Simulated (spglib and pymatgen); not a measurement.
Space group Cmcm (No. 63); a = 7.4627 Å, b = 6.3841 Å, c = 8.7573 Å, α = β = γ = 90.00°

```
atom  site  symmetry       x       y       z
----  ----  --------  ------  ------  ------
Mn      4c       m2m  0.0000  0.4585  0.2500
Al      8g       ..m  0.3165  0.2873  0.2500
Al      8e       2..  0.3268  0.0000  0.0000
Al      8f       m..  0.0000  0.1418  0.1004
```

Question: Decompose the zone-centre vibrations into irreducible representations and say which are IR or Raman active.

Answer: Point group mmm, 14 atoms in the primitive cell, 42 modes. Γ = 6Ag + 6B1g + 4B2g + 5B3g + 3Au + 6B1u + 7B2u + 5B3u. Acoustic: B1u + B2u + B3u. IR active: 5B1u + 6B2u + 4B3u. Raman active: 6Ag + 6B1g + 4B2g + 5B3g. Silent: 3Au. (Labels as in phonopy's character tables, standard setting.)

Structure: Materials Project mp-173, relaxed with DFT. (spglib and pymatgen; tolerance 0.01 Å.)
